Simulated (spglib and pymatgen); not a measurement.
## CsZn₄As₃ in P4/mmm

```cif
data_As3CsZn4
_chemical_formula_sum 'Cs1 Zn4 As3'
_space_group_name_H-M_alt 'P4/mmm'
_space_group_IT_number 123
_space_group_name_Hall '-P 4 2'
_cell_length_a 4.17487
_cell_length_b 4.17487
_cell_length_c 10.67217
_cell_angle_alpha 90.000
_cell_angle_beta 90.000
_cell_angle_gamma 90.000
loop_
_atom_site_label
_atom_site_type_symbol
_atom_site_symmetry_multiplicity
_atom_site_Wyckoff_symbol
_atom_site_fract_x
_atom_site_fract_y
_atom_site_fract_z
_atom_site_occupancy
Cs1 Cs 1 b 0.00000 0.00000 0.50000 1
Zn1 Zn 4 i 0.00000 0.50000 0.15378 1
As1 As 2 h 0.50000 0.50000 0.28107 1
As2 As 1 a 0.00000 0.00000 0.00000 1
```

**Question.** Decompose the zone-centre vibrations into irreducible representations and say which are IR or Raman active.

**Answer.** Point group 4/mmm, 8 atoms in the primitive cell, 24 modes. Γ = 2A1g + B1g + 3Eg + 4A2u + B2u + 5Eu. Acoustic: A2u + Eu. IR active: 3A2u + 4Eu. Raman active: 2A1g + B1g + 3Eg. Silent: B2u. (Labels as in phonopy's character tables, standard setting.)

The structure is the DFT-relaxed one (GGA, GGA+U or r2SCAN) of Materials Project entry mp-1084778. Analysis: spglib and pymatgen, 0.01 Å.
